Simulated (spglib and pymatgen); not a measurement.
```
CELL_PARAMETERS angstrom
      3.07159     0.00000     0.00000
     -1.53580     2.66007     0.00000
      0.00000     0.00000    18.62398
ATOMIC_POSITIONS crystal
  Ti 0.66667 0.33333 0.37260
  Ti 0.33333 0.66667 0.62740
  Ti 0.33333 0.66667 0.87260
  Ti 0.66667 0.33333 0.12740
  Ti 0.00000 0.00000 0.50000
  Ti 0.00000 0.00000 0.00000
  Al 0.00000 0.00000 0.75000
  Al 0.00000 0.00000 0.25000
  C  0.33333 0.66667 0.43054
  C  0.66667 0.33333 0.56946
  C  0.66667 0.33333 0.93054
  C  0.33333 0.66667 0.06946
```

Compute the reciprocal basis b1, b2, b3 (a_i·b_j = 2π δ_ij).

rows in 1/Å:
```
2.0456  1.1810  0.0000
0.0000  2.3620  0.0000
0.0000  0.0000  0.3374
```

Zone volume 1.630 Å⁻³.

How many irreducible k-points remain of a Γ-centred 18×18×4 mesh, with time reversal?

111 of 1296.

Coordinates from mp-3747 of the Materials Project (computed, not measured). (spglib and pymatgen; tolerance 0.01 Å.)
